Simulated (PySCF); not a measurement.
CH5AlAsF, SMILES [CH3][Al]([F])[AsH2]. Atoms are numbered in the order given.

```xyz
9

Al    -0.9481     0.2787     0.2670
As     1.2919    -0.4524    -0.3538
H      1.7572    -0.3099     1.0970
H      1.6797     0.9885    -0.7014
F     -1.6167    -0.4872     1.5988
C     -2.0543     1.5779    -0.6721
H     -3.0524     1.1598    -0.8876
H     -1.6064     1.9150    -1.6205
H     -2.2108     2.4687    -0.0384
```

Coordinates come from a B3LYP-D3(BJ)/def2-SVP optimisation. The structure was generated by enumeration; whether it is a known compound was not checked.

Two levels are set side by side: PBE/pcSseg-1 (PySCF) and KT2/pcSseg-1 (PySCF). GIAO shifts against AsH3 (⁷⁵As), CFCl3 (¹⁹F), TMS (¹H), TMS (¹³C) at the same level; non-relativistic, no solvent, atoms listed together averaged. Differences are taken from unrounded values.

```json
[
 {"quantity": "δ(⁷⁵As) of As2 (ppm)", "PBE": "-98.9"},
 {"quantity": "δ(¹⁹F) of F5 (ppm)", "PBE": "-115.3"},
 {"quantity": "δ(¹³C) of C6 (ppm)", "PBE": "-2.7"}
]
```

Question: These are the PBE values. What does KT2 give? (The exact figures need the calculation; the answer reports its results.)

Answer: 
```
quantity                 KT2  PBE minus KT2
--------------------  ------  -------------
δ(⁷⁵As) of As2 (ppm)   -88.1          -10.8
δ(¹⁹F) of F5 (ppm)    -121.4            6.0
δ(¹³C) of C6 (ppm)      -1.7           -1.0
```

Rough cost on one machine, each run with all the roots and properties that it gave: KT2 against PBE within a factor of 2.
